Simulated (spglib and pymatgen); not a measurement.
GdAl$_{3}$Pd$_{2}$: one structure

GdAl3Pd2: hexagonal, a = 5.3979 Å, b = 5.3979 Å, c = 4.1930 Å, α = 90.00°, β = 90.00°, γ = 120.00°.

Problem. Compute d for (3 0 -1) and (-1 3 0) and their interplanar angle.

Solution. d(3 0 -1) = 1.461 Å, d(-1 3 0) = 1.767 Å, angle between normals 79.8°; both lie in the zone [319].

Problem. Compute d for (1 3 -2) and (331) and their interplanar angle.

Solution. d(1 3 -2) = 1.103 Å, d(331) = 0.880 Å, angle between normals 46.5°; both lie in the zone [9 -7 -6].

Problem. Give the spacings of the planes (211) and (1 1 -2) and the angle between them.

Solution. d(211) = 1.628 Å, d(1 1 -2) = 1.656 Å, angle between normals 75.6°; both lie in the zone [-3 5 1].

The structure is the DFT-relaxed one (GGA, GGA+U or r2SCAN) of Materials Project entry mp-22505. By spglib and pymatgen, symprec 0.01 Å.
